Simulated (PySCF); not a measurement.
Gas-phase reaction: Na2 + I2 ⇌ Na2I2

Energies from PySCF (xtb for GFN2), thermal terms from the rigid-rotor harmonic-oscillator model, ideal gas at 1 bar. † marks an energy on the PBE0/def2-TZVP geometry and frequencies; other levels use their own. MP2 and CCSD(T) freeze the core. All species are closed-shell singlets. B3LYP is the form with VWN-RPA correlation. For Na the outer core is correlated in a valence basis, which is rough. I: scalar-relativistic def2 core potential, no spin-orbit coupling. MP2 isn't extrapolated to the basis-set limit. CCSD(T) isn't extrapolated to the basis-set limit.

| level | ΔH°(298 K), kJ |
|---|---|
| B3LYP/def2-TZVP† | (withheld) |
| CCSD(T)/def2-TZVPP† | -553 |
| GFN2-xTB | -457 |
| MP2/def2-SVP† | -598 |
| PBE/def2-TZVP† | -496 |
| PBE0/def2-QZVP† | (withheld) |
| PBE0/def2-SVP† | -549 |
| PBE0/def2-TZVP | -529 |
| LDA/def2-TZVP† | (withheld) |
| ωB97X-V/def2-TZVP† | (withheld) |

**Question.** Fill in the missing entries.

**Answer.** 
- B3LYP/def2-TZVP†, ΔH°(298 K), kJ: -518
- PBE0/def2-QZVP†, ΔH°(298 K), kJ: -526
- LDA/def2-TZVP†, ΔH°(298 K), kJ: -514
- ωB97X-V/def2-TZVP†, ΔH°(298 K), kJ: -568
